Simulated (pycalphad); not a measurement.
Computed with pycalphad from the COST 507 light-alloy database (1999), at 1 atm. These are 1990s assessments: newer ones move some temperatures and phases. Amounts are mole fractions of atoms.

Give the equilibrium state of Mg-3.44Cu-1Zn (at.%) at 552 °C.

hcp, fraction 0.609, with 0.03 Cu, 0.15 Zn at.%; liquid, fraction 0.391, with 8.8 Cu, 2.3 Zn at.%.

Give the equilibrium state of Mg-3.44Cu-1Zn (at.%) at 327 °C.


```
T = 600.00 K, P = 101325 Pa, N = 1 mol of atoms
G = -23944 J/mol, H = 6885 J/mol, S = 51.38 J/(mol K)  (SER reference)
chemical potentials (J/mol): Mg -22674, Cu -50339, Zn -54514
phase             fraction      x(Mg)      x(Cu)      x(Zn)
HCP_A3              0.8968     0.9970   5.73e-05     0.0030
CUMG2               0.0811     0.6667     0.3333       none
LAVES_C15           0.0221     0.3352     0.3317     0.3331
```

Database names, with the compositions (at.%) that they take in these runs: CUMG2: Mg 67 Cu 33; LAVES_C15: Zn 32-36 Mg 33 Cu 30-34. HCP_A3 is hcp. An entry "none" or "no" means that the model of the phase leaves that element out.
